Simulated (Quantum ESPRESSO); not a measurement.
**Converging the k-point mesh: Li2S (I4mm, 3 atoms in the cell)**

```yaml
crystal:
  lattice:
    - [2.01221, -2.01221, 2.84570]
    - [2.01221, 2.01221, 2.84570]
    - [-2.01221, -2.01221, 2.84570]
  atoms:
    - { symbol: Li, position: [0.50000, 0.75000, 0.25000] }
    - { symbol: Li, position: [0.50000, 0.25000, 0.75000] }
    - { symbol: S, position: [0.01757, 0.99122, 0.99122] }
```

Computed with LDA (PW92), PseudoDojo standard norm-conserving (LDA) pseudopotentials (plane waves; Quantum ESPRESSO).

Base settings: ecutwfc = 75 Ry; occupations = smearing; smearing = fermi-dirac; degauss = 0.000734986 Ry; potentials = {Li: Li.upf, S: S.upf}; K_POINTS = automatic 7 7 7 0 0 0; conv_thr = 1e-09 Ry; mixing_beta = 0.3.

Only quantities that move along the ladder and can be compared are tabulated.

The count of work is k-points × plane waves × bands × iterations; it is no time. Core times come from one kind of shared machine, to one figure; runs under 30 s give none.

The starting cell has typed, rounded lattice constants, without a prior relaxation at this level. Its lattice was rescaled by up to half a per cent. One atom was moved a little off its site on purpose.

```csv
K_POINTS,free energy less the last step's (meV/atom),pressure (GPa),largest difference of a force vector from the last step's (eV/Å),gap on the mesh (eV),count of work / last,core time / last (rough)
automatic 2 2 2 0 0 0,199.89,0.19,0.058,2.969,0.0058,–
automatic 3 3 3 0 0 0,20.59,-2.32,0.009,3.888,0.0092,–
automatic 4 4 4 0 0 0,3.03,-2.59,0.002,3.159,0.025,–
automatic 6 6 6 0 0 0,0.09,-2.64,0.000,3.165,0.053,0.06
automatic 7 7 7 0 0 0,0.02,-2.64,0.000,3.313,0.074,0.06
automatic 9 9 9 0 0 0,0.00,-2.64,0.000,3.255,0.14,0.2
automatic 11 11 11 0 0 0,0.00,-2.64,0.000,3.226,0.31,0.3
automatic 13 13 13 0 0 0,0.00,-2.64,0.000,3.209,0.48,0.7
automatic 16 16 16 0 0 0,0.00,-2.64,0.000,3.165,0.72,0.8
automatic 18 18 18 0 0 0,0.00,-2.64,0.000,3.165,1.0,1
```

Coarsest K_POINTS that holds the free energy within 5 meV/atom of the last step, with all finer ones: automatic 4 4 4 0 0 0, at 0.025 of the last step's count of work; the step before is off by 21 meV/atom.

Coarsest K_POINTS that holds the pressure within 0.5 GPa of the last step, with all finer ones: automatic 3 3 3 0 0 0, at 0.0092 of the last step's count of work; the step before is off by 2.8 GPa.

The gap on the mesh jumps up and down from mesh to mesh; it is no smooth measure of convergence.
